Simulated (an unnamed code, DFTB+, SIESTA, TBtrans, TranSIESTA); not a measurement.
# Transport through 1,4-butanedithiolate between two Au chains, part 3 of 5

A study of how the conductance of 1,4-butanedithiolate between two Au chains changes with the level of theory. The current runs along the third cell vector; the first and last atoms are layers of the leads.

SIESTA 5.4.2, TranSIESTA 5.4.2, TBtrans 5.4.2, the unnamed code and DFTB+ 25.1; PBE, numerical atomic orbitals (DZP), PseudoDojo norm-conserving files converted to PSML; other levels are named step by step (the session's first sound run).

So far. Step 2 (Bulk run of the lead): SIESTA lists orbital radii in bohr. The longest on the lead's atoms, 6.13 bohr, is 3.24 Å, so two such orbitals overlap up to 6.49 Å; the nearest atoms of layers two apart are 10.40 Å apart. The projectors of the pseudopotentials let the Hamiltonian reach a little farther than the overlap. Step 3 (Self-consistent junction, 0 V, case PBE, DZP): The open region is not held to a fixed charge; it ends 0.0067 electron over neutrality, which is small.

## (4) Transmission at zero bias, case PBE, DZP

This step: PBE, numerical atomic orbitals (DZP), PseudoDojo norm-conserving files converted to PSML; open system by non-equilibrium Green functions (TBtrans 5.4.2).

T(E) comes from the Green function of the saved Hamiltonian with both leads attached, energy by energy.

Contents of TBT.fdf:

```
TS.Voltage 0 eV
%block TBT.k
  1 0 0 0.0
  0 1 0 0.0
  0 0 1 0.0
%endblock TBT.k
%block TBT.Contour.line
  from -2.0125 eV to 2.0125 eV
  delta 0.025 eV
  method mid-rule
%endblock TBT.Contour.line
TBT.T.Bulk true
TBT.DOS.Gf true
TBT.T.Eig 3
TBT.Elecs.Eta 0.0001 eV
TBT.DOS.A true
TBT.Current.Orb true
%include DEV.fdf
```

The run is started by

```sh
> OMP_NUM_THREADS=1 tbtrans TBT.fdf > dzp.tbt0.out
```

Numbers of over 12 decimals in the logs are rounded to 6 here.

Output:

```text
[set-up: chosen lines alone; mixer, timer, moment and ruler lines and repeats of a warning are left out throughout]
                           *  WELCOME TO TBtrans  *
reinit: Reading from file TBT.fdf
reinit: System Label: DEV
tbt: Number of transport k-points = 1
tbt: Electronic temperature (reference)             =  300.0000 K
tbt: No applied bias
tbt:           >> Electrodes <<
tbt: >> Left
tbt:   Chemical shift                               =    0.000000 eV
tbt:   Electronic temperature                       =  300.000000 K
tbt:   Electrode self-energy imaginary Eta          =  0.1000E-03 eV
tbt: >> Right
tbt:   Chemical shift                               =    0.000000 eV
tbt:   Electronic temperature                       =  300.000000 K
tbt:   Electrode self-energy imaginary Eta          =  0.1000E-03 eV
ts:              >> TBtrans contour <<
 Left principal cell is perfect!
 Right principal cell is perfect!
Region (18): [A]-device
  [ 4 -- 21 ]
  [ 1 -- 3 ]
  [ 4 -- 5 ]
  [ 22 -- 24 ]
  [ 20 -- 21 ]
Region (5): [TRI] device region
tbt: Estimated file size of DEV.TBT.nc: 13.288 MB
[...]
Currents (ensure entire Fermi function window):
Left -> Right, V [V] / I [A]:  0.00000     V /  0.00000     A
Left -> Right, V [V] / P [W]:  0.00000     V /  0.00000     W
```

This step gave:

| Item | Value |
| --- | --- |
| transmission at the Fermi level | 0.9351 |
| open channels of the lead | 0.9996 |
| conductance | 0.5505 G₀ |
| thermopower | 70.86 μV/K |

One spin. Table of transmission by energy, zero at the Fermi level:

energy (eV), log10 transmission and a bar from the least value:
```
   -2.000       -1.1 #######################
   -1.900       -1.2 #######################
   -1.800       -1.3 ######################
   -1.725        0.0 ##############################
   -1.700        0.0 ##############################
   -1.600       -1.7 ###################
   -1.500       -1.9 ##################
   -1.400       -1.9 ##################
   -1.300       -2.0 ##################
   -1.200       -2.0 ##################
   -1.100       -1.2 #######################
   -1.050        0.0 ##############################
   -1.000       -0.9 #########################
   -0.900       -1.1 ########################
   -0.800       -1.2 #######################
   -0.700       -1.2 #######################
   -0.600       -1.1 #######################
   -0.500       -1.0 ########################
   -0.400       -0.8 #########################
   -0.300       -0.5 ###########################
   -0.200       -0.1 #############################
   -0.125        0.0 ##############################
   -0.100        0.0 ##############################
    0.000        0.0 ##############################
    0.100       -1.8 ###################
    0.200       -2.5 ###############
    0.300       -2.8 #############
    0.400       -3.1 ###########
    0.500       -3.3 ##########
    0.600       -3.5 #########
    0.700       -3.6 ########
    0.800       -3.8 #######
    0.900       -3.9 ######
    1.000       -4.0 #####
    1.100       -4.1 #####
    1.200       -4.2 ####
    1.300       -4.3 ####
    1.400       -4.4 ###
    1.500       -4.5 ###
    1.600       -4.5 ##
    1.700       -4.6 ##
    1.800       -4.7 #
    1.900       -4.8 #
    2.000       -4.9
```

Mulliken DOS an atom, one spin over height of the atomic layer and energy from the Fermi level.

log10 of the mean of each cell in states/eV. Values, 12 rows by 10 columns:
```
-1.3 -1.0 -1.4 -2.7 -3.1 -3.1 -2.7 -1.4 -1.0 -1.3
-1.4 -1.0 -1.4 -2.7 -3.0 -3.0 -2.7 -1.4 -1.0 -1.4
-1.4 -1.0 -1.3 -2.6 -3.0 -3.0 -2.6 -1.3 -1.0 -1.4
-1.3 -0.9 -1.2 -2.6 -2.9 -2.9 -2.6 -1.2 -0.9 -1.3
-1.0 -0.9 -1.0 -2.5 -2.8 -2.8 -2.5 -1.0 -0.9 -1.0
-0.5 -0.6 -0.3 -1.9 -2.0 -2.0 -1.9 -0.3 -0.6 -0.5
 0.1 -0.2  0.1 -1.6 -1.6 -1.6 -1.6  0.1 -0.2  0.1
 0.2 -0.3 -0.3 -1.9 -2.0 -2.0 -1.9 -0.3 -0.3  0.2
 0.7  0.0 -0.3 -1.7 -2.1 -2.1 -1.7 -0.3  0.0  0.7
 0.5  0.2 -0.2 -1.4 -2.0 -2.0 -1.4 -0.2  0.2  0.5
-0.2  0.2 -0.8 -2.0 -2.4 -2.4 -2.0 -0.8  0.2 -0.2
-0.2  0.7 -0.5 -1.5 -2.1 -2.1 -1.5 -0.5  0.7 -0.2
```
Columns: height of the atomic layer (Å) from 9.1 to 24.4 (not evenly spaced); rows upwards: energy from the Fermi level (eV) from -2 to 2.

One spin. Open channels of the lead against energy, zero at the Fermi level:

| energy (eV) | open channels of the lead |
| --- | --- |
| -2.000 | 3.00 |
| -1.900 | 3.00 |
| -1.800 | 3.00 |
| -1.700 | 3.00 |
| -1.600 | 3.00 |
| -1.500 | 3.00 |
| -1.400 | 3.00 |
| -1.300 | 3.00 |
| -1.200 | 3.00 |
| -1.100 | 4.99 |
| -1.000 | 5.99 |
| -0.900 | 5.99 |
| -0.800 | 5.99 |
| -0.700 | 4.00 |
| -0.600 | 4.00 |
| -0.500 | 4.00 |
| -0.400 | 4.00 |
| -0.300 | 4.00 |
| -0.200 | 4.00 |
| -0.100 | 3.00 |
| 0.000 | 1.000 |
| 0.100 | 1.000 |
| 0.200 | 1.000 |
| 0.300 | 1.000 |
| 0.400 | 1.000 |
| 0.500 | 1.000 |
| 0.600 | 1.000 |
| 0.700 | 1.000 |
| 0.800 | 1.000 |
| 0.900 | 1.000 |
| 1.000 | 1.000 |
| 1.100 | 1.000 |
| 1.200 | 1.000 |
| 1.300 | 1.000 |
| 1.400 | 1.000 |
| 1.500 | 1.000 |
| 1.600 | 1.000 |
| 1.700 | 1.000 |
| 1.800 | 1.000 |
| 1.900 | 1.000 |
| 2.000 | 1.000 |

The density of states, device has structure finer than the step of the table below, so its rows give means over 0.1 eV, whole bins alone (the curve runs from -2 to 2 eV). Peaks (eV: height): -1.73: 35.6, -1.07: 40.0, 0.00: 15.6.

One spin; device region. The density of states, device by energy, zero at the Fermi level; means over each step:

energy (eV), density of states, device (states/eV) and a bar:
```
     -1.9        6.8 #########
     -1.8        8.1 ##########
     -1.7       22.3 ##############################
     -1.6        4.9 ######
     -1.5        3.9 #####
     -1.4        3.7 #####
     -1.3        3.7 #####
     -1.2        4.6 ######
     -1.1       22.4 ##############################
     -1.0       19.0 #########################
     -0.9       16.2 ######################
     -0.8       13.0 #################
     -0.7        6.3 ########
     -0.6        5.0 ######
     -0.5        5.1 ######
     -0.4        5.3 #######
     -0.3        5.9 ########
     -0.2        7.4 ##########
     -0.1        6.9 #########
      0.0        8.6 ###########
      0.1        1.9 ##
      0.2        1.1 #
      0.3        0.9 #
      0.4        0.8 #
      0.5        0.7 
      0.6        0.6 
      0.7        0.5 
      0.8        0.5 
      0.9        0.5 
      1.0        0.4 
      1.1        0.4 
      1.2        0.4 
      1.3        0.4 
      1.4        0.4 
      1.5        0.4 
      1.6        0.4 
      1.7        0.4 
      1.8        0.4 
      1.9        0.4
```

Eigenchannel transmission against energy, zero at the Fermi level:

| energy (eV) | channel 1 | channel 2 | channel 3 |
| --- | --- | --- | --- |
| -2.000 | 0.0830 | 0.00103 | 1.5e-4 |
| -1.800 | 0.0544 | 2.4e-4 | 7.1e-5 |
| -1.600 | 0.0184 | 1.3e-5 | 2.6e-6 |
| -1.400 | 0.0115 | 1.3e-4 | 4.1e-5 |
| -1.200 | 0.0104 | 6.7e-4 | 4.4e-5 |
| -1.000 | 0.136 | 3.3e-4 | 4.8e-5 |
| -0.800 | 0.0701 | 3.8e-4 | 4.6e-5 |
| -0.600 | 0.0706 | 2.2e-4 | 4.3e-5 |
| -0.400 | 0.144 | 7.7e-5 | 3.8e-5 |
| -0.200 | 0.710 | 3.8e-5 | 1.0e-5 |
| 0.000 | 0.935 | 2.9e-10 | 2.7e-13 |
| 0.200 | 0.00351 | 1.3e-12 | 1.3e-15 |
| 0.400 | 7.8e-4 | 1.3e-13 | 5.4e-17 |
| 0.600 | 3.2e-4 | 2.5e-14 | 8.7e-18 |
| 0.800 | 1.7e-4 | 7.6e-15 | 2.2e-18 |
| 1.000 | 1.0e-4 | 3.1e-15 | 2.0e-18 |
| 1.200 | 6.4e-5 | 1.6e-15 | 1.1e-18 |
| 1.400 | 4.2e-5 | 9.7e-16 | 1.1e-18 |
| 1.600 | 2.9e-5 | 7.1e-16 | 1.1e-18 |
| 1.800 | 2.0e-5 | 6.0e-16 | 1.5e-18 |
| 2.000 | 1.4e-5 | 6.0e-16 | 1.7e-18 |

The conductance is 0.550 G0. That is a thermal mean; T at the Fermi level itself gives 0.935 G0. By hand: With G0 = 2e²/h = 77.48 µS, G = 0.550 × 77.48 µS = 42.7 µS, a resistance of 23.4 kΩ.

## (5) The same cell by plane waves

This step: PBE, plane waves with PAW; transmission by layers (unnamed code).

Plane waves have no basis tied to the atoms, so this run checks the orbital bases from outside. It uses PAW potentials and a periodic cell whose end atoms stand for the leads. Level: PBE, plane waves with PAW; transmission by layers.

Contents of input.yaml:

```yaml
crystal:
  lattice:
    - [10.7372522807, 0.0, 0.0]
    - [0.0, 9.3019156126, 0.0]
    - [0.0, 0.0, 33.5031220856]
  atoms:
    - { symbol: Au, position: [0.5, 0.5, 0.0388023539] }
    - { symbol: Au, position: [0.5, 0.5, 0.1164070617] }
    - { symbol: Au, position: [0.5, 0.5, 0.1940117695] }
    - { symbol: Au, position: [0.5, 0.5, 0.2716164773] }
    - { symbol: Au, position: [0.5, 0.5, 0.3492211851] }
    - { symbol: S, position: [0.39259755, 0.419738491, 0.4061300914] }
    - { symbol: H, position: [0.375134828, 0.617703517, 0.4516876148] }
    - { symbol: C, position: [0.385570447, 0.501364901, 0.4552935538] }
    - { symbol: H, position: [0.585466539, 0.50654399, 0.4634845032] }
    - { symbol: H, position: [0.30268547, 0.460687099, 0.4706019923] }
    - { symbol: C, position: [0.502780288, 0.466270245, 0.4791569576] }
    - { symbol: H, position: [0.513211398, 0.34939168, 0.4821125687] }
    - { symbol: H, position: [0.486789657, 0.650609602, 0.5178874116] }
    - { symbol: C, position: [0.497220687, 0.533730947, 0.5208429958] }
    - { symbol: H, position: [0.697315485, 0.539313312, 0.5293982447] }
    - { symbol: H, position: [0.414534168, 0.493457533, 0.5365153866] }
    - { symbol: C, position: [0.614430119, 0.498635949, 0.5447065225] }
    - { symbol: H, position: [0.624865453, 0.382297257, 0.5483124311] }
    - { symbol: S, position: [0.607402458, 0.58026226, 0.5938699919] }
    - { symbol: Au, position: [0.5, 0.5, 0.6507788149] }
    - { symbol: Au, position: [0.5, 0.5, 0.7283835227] }
    - { symbol: Au, position: [0.5, 0.5, 0.8059882305] }
    - { symbol: Au, position: [0.5, 0.5, 0.8835929383] }
    - { symbol: Au, position: [0.5, 0.5, 0.9611976461] }
kpoints:
  mp_grid: { grid: [1, 1, 3] }
hamiltonian:
  xc: pbe
scf:
  occupations: { method: fermi_dirac, width: 0.05 }
output:
  transmission:
    leads: [[0, 1]]
    e_range: [-2.0, 2.0]
    de: 0.05
    kmesh: [1, 1]
    reduced_basis: true
  write_potential: true
  write_density: true
  volumetric_format: npy
```

The run is started by

```sh
> dft run input.yaml --threads 1 --pin off --max-ram 4096MiB --backend cpu --events-out ev --progress --plain --runs-dir out
```

Output:

```text
Warning: the atoms were moved onto the symmetric positions of the space group found under crystal.symmetry.tolerance 1.0e-5 (fractional; no operation is sought that the atoms, as they stand in a round, miss by more than twice it, and no atom is moved by as much as it), and the run uses the moved positions. Before a round's move an operation carried an atom to 1.06e-5 Å from where it should land, the largest such dist [...]
Engine: dft, x86_64-unknown-linux-gnu
Pseudopotentials: kind: paw
Pseudopotential: Au, paw, valence charge 19, recommended cutoff 420 eV (normal), Au.paw
Pseudopotential: S, paw, valence charge 6, recommended cutoff 420 eV (normal), S.paw
Pseudopotential: H, paw, valence charge 1, recommended cutoff 420 eV (normal), H.paw
Pseudopotential: C, paw, valence charge 4, recommended cutoff 420 eV (normal), C.paw
Functional definition: PBE
  parameter kappa = 0.804
  parameter beta = 0.066725
  exchange = pbe_x(kappa = kappa, mu = beta*pi^2/3)
  correlation = pbe_c(beta = beta)
Crystal: 24 atoms, lattice volume = 3346.192 Å³
Basis set: ecut = 420 eV, 65359 PW (Γ)
Bands: 137, of which v1, the nominal top of the filled ones, is band 113 counted from 1 (112 counted from 0)
Symmetry: 2 space group operations
Space group: P-1 (ITA 2), of the structure as read, at distance tolerance 1.5e-4 Å
k-points: 2 of 3
Non-local potential: Au, projectors of the file, l = 0: 3, l = 1: 2, l = 2: 2, l = 3: 1
Non-local potential: S, projectors of the file, l = 0: 2, l = 1: 2, l = 2: 2
Non-local potential: H, projectors of the file, l = 0: 2, l = 1: 1
Non-local potential: C, projectors of the file, l = 0: 2, l = 1: 2, l = 2: 1
PAW form: soft (Blöchl's): semilocal exchange-correlation on the pseudo side does not see the compensation charge
PAW one-centre angular grid: Au, 590 points (default); XC on 64 Gauss nodes
PAW one-centre angular grid: S, 110 points (default); XC on 64 Gauss nodes
PAW one-centre angular grid: H, 110 points (default); XC on 64 Gauss nodes
PAW one-centre angular grid: C, 110 points (default); XC on 64 Gauss nodes
Initial density: superposition of atomic densities (neutral atoms: chi_scale 0, normalization atom), corrected by the library's trained network
Initial wavefunctions: pseudopotential atomic-orbital guess
Functional: x = pbe(κ = 0.804, μ = 0.219515), c = pbe(β = 0.066725)
SCF iter   1: F=—  HF=-134415.268662 eV  |F-HF|=—  |Δ(HF+E_count)|=         —  Δρ=8.04e-3  dr2=1.44e1  ethr=1.77e-3  ⟨swp⟩=8.5  Hψ=1242  notcnv=0  defer=13
preconditioner: auto → LDOS  [metal: Δε(μ)=0.099 eV  Ē_g=7.242 eV  σ=0.050 eV  W_gap=0.46  n_scr=274 (ndim 8)  ℏωp=7.8 eV  f_vac=0.806  D(μ)=13.66/eV (n_scr^D=32)  β→1.0]
SCF iter   2: F=—  HF=-134415.700815 eV  |F-HF|=—  |Δ(HF+E_count)|=   4.32e-1  Δρ=1.51e-2  dr2=3.05e1  ethr=1.77e-3  ⟨swp⟩=3.0  Hψ=531  notcnv=0  defer=26
SCF iter   3: F=—  HF=-134415.034821 eV  |F-HF|=—  |Δ(HF+E_count)|=   6.66e-1  Δρ=9.63e-3  dr2=1.46e1  ethr=1.77e-3  ⟨swp⟩=1.0  Hψ=316  notcnv=0  defer=26
SCF iter   4: F=—  HF=-134414.511109 eV  |F-HF|=—  |Δ(HF+E_count)|=   5.24e-1  Δρ=2.08e-3  dr2=9.32e-1  ethr=1.77e-3  ⟨swp⟩=2.0  Hψ=280  notcnv=0  defer=26
SCF iter   5: F=—  HF=-134414.495315 eV  |F-HF|=—  |Δ(HF+E_count)|=   1.58e-2  Δρ=1.03e-3  dr2=1.31e-1  ethr=4.13e-4  ⟨swp⟩=1.5  Hψ=317  notcnv=0  defer=26
SCF iter   6: F=—  HF=-134414.493301 eV  |F-HF|=—  |Δ(HF+E_count)|=   2.01e-3  Δρ=6.47e-4  dr2=5.61e-2  ethr=5.80e-5  ⟨swp⟩=1.5  Hψ=325  notcnv=0  defer=26
SCF iter   7: F=—  HF=-134414.492799 eV  |F-HF|=—  |Δ(HF+E_count)|=   5.01e-4  Δρ=4.81e-4  dr2=3.72e-2  ethr=2.48e-5  ⟨swp⟩=1.0  Hψ=248  notcnv=0  defer=26
SCF iter   8: F=—  HF=-134414.492329 eV  |F-HF|=—  |Δ(HF+E_count)|=   4.70e-4  Δρ=3.21e-4  dr2=1.38e-2  ethr=1.65e-5  ⟨swp⟩=1.0  Hψ=248  notcnv=0  defer=26
SCF iter   9: F=—  HF=-134414.492114 eV  |F-HF|=—  |Δ(HF+E_count)|=   2.15e-4  Δρ=1.61e-4  dr2=4.44e-3  ethr=6.13e-6  ⟨swp⟩=1.5  Hψ=250  notcnv=0  defer=26
[...]
SCF iter  13: F=—  HF=-134414.492498 eV  |F-HF|=—  |Δ(HF+E_count)|=   1.17e-5  Δρ=9.76e-6  dr2=7.58e-6  ethr=1.20e-8  ⟨swp⟩=2.0  Hψ=332  notcnv=0  defer=26
SCF iter  14: F=—  HF=-134414.492503 eV  |F-HF|=—  |Δ(HF+E_count)|=   4.19e-6  Δρ=4.35e-6  dr2=1.28e-6  ethr=3.35e-9  ⟨swp⟩=2.0  Hψ=378  notcnv=0  defer=26
SCF iter  15: F=—  HF=-134414.492503 eV  |F-HF|=—  |Δ(HF+E_count)|=   7.64e-7  Δρ=2.13e-6  dr2=3.61e-7  ethr=5.66e-10  ⟨swp⟩=2.0  Hψ=387  notcnv=0  defer=26
SCF iter  16: F=—  HF=-134414.492503 eV  |F-HF|=—  |Δ(HF+E_count)|=   1.24e-7  Δρ=1.11e-6  dr2=1.02e-7  ethr=1.60e-10  ⟨swp⟩=2.0  Hψ=337  notcnv=0  defer=26
SCF iter  17: F=-134414.492503 eV  HF=-134414.492503 eV  |F-HF|=2.30e-9  |Δ(HF+E_count)|=   4.28e-8  Δρ=5.52e-7  dr2=1.98e-8  ethr=4.42e-11  ⟨swp⟩=16.0  Hψ=1317  notcnv=0
SCF 1 converged in 17 iterations: F = -134414.492503 eV  dr2 = 1.98e-8
[...]
transmission: 6 of 51 steps passed
transmission: 11 of 51 steps passed
```

It took 25 min on 1 thread; peak memory 3.2 GiB.

The run was cut off at its time limit.

The time given ran out before the run ended, so this step gives no result.

## (6) The junction at zero bias, case basis SZP

This step: PBE, numerical atomic orbitals (SZP), PseudoDojo norm-conserving files converted to PSML; open system by non-equilibrium Green functions (TranSIESTA 5.4.2).

Changed here: basis SZP. A smaller basis is cheaper as a rule and a larger one more complete; the conductance shows what that is worth. The electrode was run again at this level first.

Contents of DEV.fdf:

```
SystemLabel DEV
NumberOfAtoms 24
NumberOfSpecies 4
%block ChemicalSpeciesLabel
  1 79 Au
  2 16 S
  3 1 H
  4 6 C
%endblock ChemicalSpeciesLabel
LatticeConstant 1.0 Ang
%block LatticeVectors
  10.737252 0.000000 0.000000
  0.000000 9.301916 0.000000
  0.000000 0.000000 33.503122
%endblock LatticeVectors
AtomicCoordinatesFormat Ang
%block AtomicCoordinatesAndAtomicSpecies
  5.368626 4.650958 1.300000 1
  5.368626 4.650958 3.900000 1
  5.368626 4.650958 6.500000 1
  5.368626 4.650958 9.100000 1
  5.368626 4.650958 11.700000 1
  4.215419 3.904372 13.606626 2
  4.027917 5.745826 15.132945 3
  4.139967 4.663654 15.253756 4
  6.286302 4.711829 15.528178 3
  3.250010 4.285273 15.766636 3
  5.398479 4.337206 16.053254 4
  5.510480 3.250012 16.152276 3
  5.226783 6.051916 17.350845 3
  5.338784 4.964720 17.449866 4
  7.487252 5.016647 17.736494 3
  4.450958 4.590100 17.974940 3
  6.597291 4.638270 18.249369 4
  6.709338 3.556097 18.370178 3
  6.521833 5.397551 19.896499 2
  5.368626 4.650958 21.803122 1
  5.368626 4.650958 24.403122 1
  5.368626 4.650958 27.003122 1
  5.368626 4.650958 29.603122 1
  5.368626 4.650958 32.203122 1
%endblock AtomicCoordinatesAndAtomicSpecies
XC.Functional GGA
XC.Authors PBE
PAO.BasisSize SZP
PAO.EnergyShift 0.01 Ry
PAO.SplitNorm 0.15
Mesh.Cutoff 300 Ry
ElectronicTemperature 300 K
Spin non-polarized
MaxSCFIterations 200
SCF.MustConverge true
SCF.DM.Tolerance 0.002
SCF.H.Tolerance 0.03 eV
TS.SCF.DM.Tolerance 0.0001
TS.SCF.H.Tolerance 2.205e-04 Ry
SCF.Mixer.Method Pulay
SCF.Mixer.Weight 0.1
SCF.Mixer.History 10
WriteMullikenPop 1
%block kgrid.MonkhorstPack
  1 0 0 0.0
  0 1 0 0.0
  0 0 5 0.0
%endblock kgrid.MonkhorstPack
%block TS.Elecs
  Left
  Right
%endblock TS.Elecs
%block TS.Elec.Left
  HS ELEC.TSHS
  chemical-potential Left
  semi-inf-direction -A3
  electrode-position 1
  bulk true
  Eta 0.0001 eV
  Out-of-core true
  tbt.Out-of-core false
%endblock TS.Elec.Left
%block TS.Elec.Right
  HS ELEC.TSHS
  chemical-potential Right
  semi-inf-direction +A3
  electrode-position end -1
  bulk true
  Eta 0.0001 eV
  Out-of-core true
  tbt.Out-of-core false
%endblock TS.Elec.Right
%block TS.ChemPots
  Left
  Right
%endblock TS.ChemPots
%block TS.ChemPot.Left
  mu V/2
  contour.eq
    begin
      C-Left
      T-Left
    end
%endblock TS.ChemPot.Left
%block TS.Contour.C-Left
  part circle
  from -130.0 eV + V/2 to -10 kT + V/2
  points 40
  method g-legendre
%endblock TS.Contour.C-Left
%block TS.Contour.T-Left
  part tail
  from prev to inf
  points 10
  method g-fermi
%endblock TS.Contour.T-Left
%block TS.ChemPot.Right
  mu -V/2
  contour.eq
    begin
      C-Right
      T-Right
    end
%endblock TS.ChemPot.Right
%block TS.Contour.C-Right
  part circle
  from -130.0 eV - V/2 to -10 kT - V/2
  points 40
  method g-legendre
%endblock TS.Contour.C-Right
%block TS.Contour.T-Right
  part tail
  from prev to inf
  points 10
  method g-fermi
%endblock TS.Contour.T-Right
TS.Elecs.Neglect.Principal true
TS.Contours.Eq.Pole 2.5 eV
%block TS.Contours.nEq
  neq
%endblock TS.Contours.nEq
%block TS.Contour.nEq.neq
  part line
  from -|V|/2 - 5 kT to |V|/2 + 5 kT
  delta 0.02 eV
  method mid-rule
%endblock TS.Contour.nEq.neq
Diag.ParallelOverK true
SaveElectrostaticPotential true
DM.UseSaveDM true
SolutionMethod transiesta
TS.Voltage 0 eV
TS.SCF.dQ.Converge false
TS.Contours.nEq.Eta 0.005 eV
```

The run is started by

```sh
> OMP_NUM_THREADS=1 siesta DEV.fdf > szp.scf0.out
```

Output:

```text
[...]
initatomlists: Number of atoms, orbitals, and projectors:     24   216   358
siesta: k-grid: Number of k-points = 3
ts: Voltage                                         =    0.0000 Volts
Attempting to read DM, EDM from TSDE file... Failed...
Attempting to read DM from file... Failed...
InitMesh: MESH = 120 x 100 x 360 = 4320000
[...]
iscf     Eharris(eV)        E_KS(eV)     FreeEng(eV)     dDmax    Ef(eV) dHmax(eV)
[...]
ts-scf:    9   -49111.972817   -49111.985534   -49111.985534  0.000739 -4.003315  0.015012
[...]
ts-q:   111.508    56.523     0.486    56.523     0.486  0.368E-02
ts-scf:   12   -49111.991638   -49111.990872   -49111.990872  0.000061 -4.003315  0.000546
[...]
SCF Convergence by DM+H criterion
max |DM_out - DM_in|         :     0.0000614251
max |H_out - H_in|      (eV) :     0.0005456575
     Q(TS) - Q(dev)          :     0.0036823355
SCF cycle converged after 12 iterations
Total charge                  [Q]  :    226.00368
Excess charge                [dQ]  :  3.68234E-03
siesta:         Total =  -41654.530046
siesta:         Fermi =      -4.003315
dhscf: Vacuum level (max, mean) =    0.695939    0.180563 eV
Job completed
```

This step gave:

| Item | Value |
| --- | --- |
| orbitals | 216 |
| excess charge of the open region | 0.00368 e |

The open region is not held to a fixed charge; it ends 0.0037 electron over neutrality, which is small. The largest force on an atom between the electrode layers and over 3 Å from them is 2.5 eV/Å, so this geometry lies well off its minimum at this level.

[end of part 3 of 5]

[Logs are printed without paths, hosts, clocks, repeated set-up lines and the standing remarks that a program may print on its own settings, such as how far it seeks lower states.]

[Hosts, paths, dates, database ids (printed as entryN), source tags and the programs' standing remarks are cut or masked in the printed files.]

[The hand estimate by Mott's formula is printed only where it lies within 25 % of the full integral.]
